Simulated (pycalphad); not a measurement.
**Phase fractions of Sn-0.9382Al (wt.%)**

CALPHAD calculation (pycalphad, COST 507 light-alloy database (1999)), 1 atm. These are 1990s assessments: newer ones move some temperatures and phases. Phase fractions are per mole of atoms.

```json
[
 {"T (°C)": "297", "liquid": "1.000", "fcc": "-", "bct (Sn)": "-"},
 {"T (°C)": "277", "liquid": "0.995", "fcc": "0.005", "bct (Sn)": "-"},
 {"T (°C)": "257", "liquid": "0.987", "fcc": "0.013", "bct (Sn)": "-"},
 {"T (°C)": "237", "liquid": "0.981", "fcc": "0.019", "bct (Sn)": "-"},
 {"T (°C)": "217", "liquid": "-", "fcc": "0.032", "bct (Sn)": "0.968"},
 {"T (°C)": "197", "liquid": "-", "fcc": "…", "bct (Sn)": "…"},
 {"T (°C)": "177", "liquid": "-", "fcc": "0.035", "bct (Sn)": "0.965"},
 {"T (°C)": "157", "liquid": "-", "fcc": "…", "bct (Sn)": "…"},
 {"T (°C)": "137", "liquid": "-", "fcc": "0.037", "bct (Sn)": "0.963"},
 {"T (°C)": "117", "liquid": "-", "fcc": "0.038", "bct (Sn)": "0.962"},
 {"T (°C)": "97", "liquid": "-", "fcc": "0.039", "bct (Sn)": "0.961"},
 {"T (°C)": "77", "liquid": "-", "fcc": "0.039", "bct (Sn)": "0.961"},
 {"T (°C)": "57", "liquid": "-", "fcc": "0.040", "bct (Sn)": "0.960"},
 {"T (°C)": "37", "liquid": "-", "fcc": "0.040", "bct (Sn)": "0.960"}
]
```

Problem. Fill in the missing entries.

Solution. 
- 197, fcc: 0.034
- 197, bct (Sn): 0.966
- 157, fcc: 0.036
- 157, bct (Sn): 0.964
